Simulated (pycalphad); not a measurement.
## Effect of Cu content in Al-Mg-Cu

Computed with pycalphad from the COST 507 light-alloy database (1999), at 1 atm. The database dates from 1999; later assessments differ in places, in temperatures and in the compounds included. Phase fractions are per mole of atoms.

```tsv
alloy	liquidus (°C)	first solid	solidus (°C)	phases at 347 °C
Al-0.3116Mg-2.072Cu (wt.%)	653	fcc	603	fcc 0.98, ALCU_THETA 0.02
Al-0.3009Mg-7.98Cu (wt.%)	638	fcc	542	fcc 0.90, ALCU_THETA 0.10
Al-0.2877Mg-15.26Cu (wt.%)	616	fcc	541	fcc 0.79, ALCU_THETA 0.21
Al-0.2645Mg-28.05Cu (wt.%)	570	fcc	539	fcc 0.58, ALCU_THETA 0.42
```

Database names, with the compositions (at.%) that they take in these runs: ALCU_THETA: Al 67 Cu 32.
